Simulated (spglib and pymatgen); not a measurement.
## LuF₃: a form to analyse

```yaml
crystal:
  lattice:
    - [3.81589, 0.00000, 0.00000]
    - [-1.90795, 3.30466, 0.00000]
    - [0.00000, 0.00000, 4.20719]
  atoms:
    - { symbol: Lu, position: [0.00000, 0.00000, 0.50000] }
    - { symbol: F, position: [0.33333, 0.66667, 0.60999] }
    - { symbol: F, position: [0.66667, 0.33333, 0.39001] }
    - { symbol: F, position: [0.00000, 0.00000, 0.00000] }
```

### Question
Convert this structure to an XYZ file.

### Answer

```xyz
4
Lattice="3.8159 0.0000 0.0000 -1.9079 3.3047 0.0000 0.0000 0.0000 4.2072" Properties=species:S:1:pos:R:3 pbc="T T T"
Lu     0.0000     0.0000     2.1036
F      0.0000     2.2031     2.5663
F      1.9079     1.1016     1.6408
F      0.0000     0.0000     0.0000
```

Structure: Materials Project mp-1207204, relaxed with DFT. Analysis: spglib and pymatgen, 0.01 Å.
